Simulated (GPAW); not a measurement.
**A short convergence ladder for Li₂O (I4mm, 3 atoms in the cell)**

```
Li2O
1.0
    0.00000     2.29845     2.29845
    2.29845     0.00000     2.29845
    2.29845     2.29845     0.00000
Li O
2 1
Direct
  0.25000   0.25000   0.25000
  0.75000   0.75000   0.75000
  0.01088   0.01088   0.98912
```

Base method: LDA (Perdew-Wang 92), GPAW PAW datasets LDA (gpaw-data 1.0.1) (plane waves; GPAW).

Base settings: mode = pw; ecut = 950 eV; xc = LDA; kpts = 5 5 5; mesh shift (steps) = 0 0 0; occupations.name = fermi-dirac; occupations.width = 0.02 eV; nbands = -8; convergence.density = 1e-05 e/electron; convergence.bands = -6.

**The width of Fermi-Dirac smearing**

The mesh stays at the base's, so the ladder's end is converged at best in this setting alone.

Only quantities that move along the ladder and can be compared are tabulated.

```csv
occupations.width,free energy less the last step's (meV/atom)
1 eV,-48.21
0.5 eV,-0.86
0.2 eV,0.00
0.1 eV,0.00
```

Widest occupations.width that holds the free energy within 2 meV/atom of the last step, with all finer ones: 0.5 eV; the step before is off by 48 meV/atom.

On the base run: the starting cell has typed, rounded lattice constants, without a prior relaxation at this level. Its lattice was rescaled by up to half a per cent. One atom was moved a little off its site on purpose.
